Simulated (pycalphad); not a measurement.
Effect of Li content in Mg-Al-Cu-Li

Source of the numbers: pycalphad with the COST 507 light-alloy database (1999); pressure 1 atm. These are 1990s assessments: newer ones move some temperatures and phases. The system is extrapolated from its subsystems; higher-order compounds may be missing. Amounts are mole fractions of atoms.

```tsv
alloy	liquidus (°C)	first solid	solidus (°C)	phases at 202 °C
Mg-3.238Al-0.6884Cu-0.8038Li (wt.%)	626	HCP_A3	512	HCP_A3 0.96, ALLI 0.03, QPHASE 0.01
Mg-3.446Al-0.7326Cu-3.425Li (wt.%)	607	HCP_A3	500	HCP_A3 0.94, ALLI 0.05, LAVES_C36 0.01
Mg-3.6Al-0.7654Cu-5.366Li (wt.%)	592	HCP_A3	475	HCP_A3 0.94, ALLI 0.06, LAVES_C36 0.01
Mg-3.769Al-0.8013Cu-7.492Li (wt.%)	___	HCP_A3	___	___
```

Some entries are withheld; supply them.


- Mg-3.769Al-0.8013Cu-7.492Li (wt.%), liquidus (°C): 573
- Mg-3.769Al-0.8013Cu-7.492Li (wt.%), solidus (°C): 464
- Mg-3.769Al-0.8013Cu-7.492Li (wt.%), phases at 202 °C: HCP_A3 0.71, BCC_A2 0.22, ALLI 0.06, LAVES_C36 0.01

Database names, with the compositions (at.%) that they take in these runs: LAVES_C36: Cu 30-38 Al 29-36 Mg 33; QPHASE: Al 44 Mg 38 Cu 19; ALLI: Al 42-50 Li 49 Mg 0-7. BCC_A2 is bcc; HCP_A3 is hcp.
